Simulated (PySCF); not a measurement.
Gas-phase reaction: 5 SnCl2 + 3 HCl → SnH3Cl + 4 SnCl3

Computed with PySCF (xtb for GFN2) and rigid-rotor harmonic-oscillator thermochemistry at 1 bar. † marks an energy on the PBE0/def2-TZVP geometry and frequencies; other levels use their own. MP2 and CCSD(T) freeze the core. Open shells (unrestricted): SnCl3 (multiplicity 2); the rest are closed-shell singlets. GFN2 has no spin-polarisation term. Sn: scalar-relativistic def2 core potential, no spin-orbit coupling. SnH3Cl, SnCl3: computed as isolated molecules; such fragments, hydroxides, amides, oligomers or adducts are transient or little studied in the gas. MP2 isn't extrapolated to the basis-set limit. CCSD(T) isn't extrapolated to the basis-set limit.

```tsv
level	ΔH°(298 K), kJ
BLYP/def2-TZVP†	(withheld)
CCSD(T)/def2-SVP†	210
GFN2-xTB	(withheld)
HF/def2-TZVP†	135
M06-2X/def2-TZVP†	(withheld)
MP2/def2-SVP†	164
MP2/def2-TZVPP†	282
PBE/def2-SVP	224
PBE0/def2-QZVP†	224
PBE0/def2-TZVP	(withheld)
r2SCAN/def2-TZVP†	178
```

**Question.** Fill in the missing entries.

**Answer.** 
- BLYP/def2-TZVP†, ΔH°(298 K), kJ: 339
- GFN2-xTB, ΔH°(298 K), kJ: 451
- M06-2X/def2-TZVP†, ΔH°(298 K), kJ: 135
- PBE0/def2-TZVP, ΔH°(298 K), kJ: 216
